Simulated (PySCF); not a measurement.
Gas-phase reaction: 2 CH₃SiHCl₂ + 2 C₂H₃Cl + 3 CH₃ ⇌ 2 SiHCl₃ + 3 C₃H₇ (i-propyl)

Method: PySCF energies plus ideal-gas RRHO corrections (1 bar). † marks an energy on the PBE0/def2-TZVP geometry and frequencies; other levels use their own. 6-31G* has spherical d functions here. Open shells (unrestricted): CH₃ (multiplicity 2), C₃H₇ (i-propyl) (multiplicity 2); the rest are closed-shell singlets. B3LYP is the form with VWN-RPA correlation. The harmonic model lacks anharmonicity and excited electronic states, which grow with temperature; levels with a mode under 35 cm⁻¹ are left out. Internal rotation in CH₃SiHCl₂, C₃H₇ (i-propyl) is treated as a harmonic vibration of one conformer, which makes the entropy rough.

ΔH° and ΔS° at 298 K: B3LYP/6-31G* -428 kJ, -266 J/K; B3LYP/def2-TZVP† -401 kJ, -259 J/K; BLYP/def2-TZVP† -371 kJ, -259 J/K; HF/6-31G* -394 kJ, -283 J/K; HF/def2-TZVP† -378 kJ, -259 J/K.

Question: With the heat capacities included, give log10 K (1 bar) at 500, 1200, 1600, 1800, 2500 K from B3LYP/6-31G*, B3LYP/def2-TZVP†, BLYP/def2-TZVP†, HF/6-31G*, HF/def2-TZVP†.

Answer: 
| T (K) | B3LYP/6-31G* | B3LYP/def2-TZVP† | BLYP/def2-TZVP† | HF/6-31G* | HF/def2-TZVP† |
|---|---|---|---|---|---|
| 500 | 30.6 | 28.2 | 25.1 | 26.2 | 25.8 |
| 1200 | 4.3 | 3.5 | 2.2 | 1.8 | 2.5 |
| 1600 | -0.3 | -0.7 | -1.7 | -2.5 | -1.5 |
| 1800 | -1.8 | -2.1 | -3.0 | -3.9 | -2.8 |
| 2500 | -5.1 | -5.1 | -5.8 | -6.9 | -5.6 |
